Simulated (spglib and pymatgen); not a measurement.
SnI2 structure problem

A powder of SnI2 is tetragonal.

Simulated powder pattern, Cu Kα1, λ = 1.54056 Å (kinematic, ideal powder, no thermal factors, no anomalous dispersion; the 18 strongest lines at most, above 1 %, up to 2θ = 90°):

| 2θ (°) | I/Imax (%) |
|---|---|
| 16.52 | 51 |
| 23.44 | 9.7 |
| 25.43 | 100 |
| 26.25 | 30 |
| 32.73 | 62 |
| 33.39 | 40 |
| 38.96 | 21 |
| 40.65 | 51 |
| 42.43 | 23 |
| 42.58 | 9.1 |
| 47.59 | 12 |
| 49.51 | 14 |
| 51.05 | 9.5 |
| 52.23 | 22 |
| 64.62 | 12 |
| 64.73 | 13 |
| 69.75 | 23 |
| 71.71 | 9.4 |

Q: What lattice and cell parameters give these lines?

A: Centring P, a = b = 7.5839 Å, c = 4.6195 Å, α = β = γ = 90.00°. Lines: 16.52° (110), 23.44° (200), 25.43° (111), 26.25° (210), 32.73° (211), 33.39° (220), 38.96° (002), 40.65° (301), 42.43° (311), 42.58° (112), 47.59° (212), 49.51° (410), 51.05° (330), 52.23° (222), 64.62° (431)+(501), 64.73° (412), 69.75° (521), 71.71° (303). The structure behind the pattern has space group P4₂/mnm (No. 136); the lines alone need not fix it.

Structure: Materials Project mp-978846, relaxed with DFT. Analysis: spglib and pymatgen, 0.01 Å.
